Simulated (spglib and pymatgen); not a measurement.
Space group Fd-3m, origin choice 1 (No. 227); a = 8.6013 Å, b = 8.6013 Å, c = 8.6013 Å, α = 90.00°, β = 90.00°, γ = 90.00°

```csv
atom,site,symmetry,x,y,z
Cs,8a,-43m,0.0000,0.0000,0.0000
Fe,8b,-43m,0.5000,0.5000,0.5000
O,16d,.-3m,0.6250,0.6250,0.6250
```

### Question
Which lines does a powder of this crystal give with neutron radiation (λ = 1.5401 Å)?

### Answer
Simulated powder pattern, neutron, λ = 1.5401 Å (kinematic, ideal powder, no thermal factors, coherent scattering alone; the 30 strongest lines at most, above 1 %, up to 2θ = 90°):

| 2θ (°) | d (Å) | I/Imax (%) | hkl |
|---|---|---|---|
| 17.84 | 4.966 | 59 | (111) |
| 29.34 | 3.041 | 100 | (220) |
| 34.55 | 2.593 | 5.8 | (311) |
| 36.13 | 2.483 | 28 | (222) |
| 41.97 | 2.150 | 1.2 | (400) |
| 45.94 | 1.973 | 30 | (331) |
| 52.03 | 1.756 | 72 | (422) |
| 55.45 | 1.655 | 3.4 | (511)+(333) |
| 60.85 | 1.521 | 89 | (440) |
| 63.96 | 1.454 | 35 | (531) |
| 68.97 | 1.360 | 47 | (620) |
| 71.90 | 1.312 | 1.8 | (533) |
| 72.86 | 1.297 | 27 | (622) |
| 79.49 | 1.204 | 27 | (711)+(551) |
| 84.13 | 1.149 | 74 | (642) |
| 86.89 | 1.120 | 4.3 | (731)+(553) |

Structure: Materials Project mp-1080749, relaxed with DFT. Analysis: spglib and pymatgen, 0.01 Å.
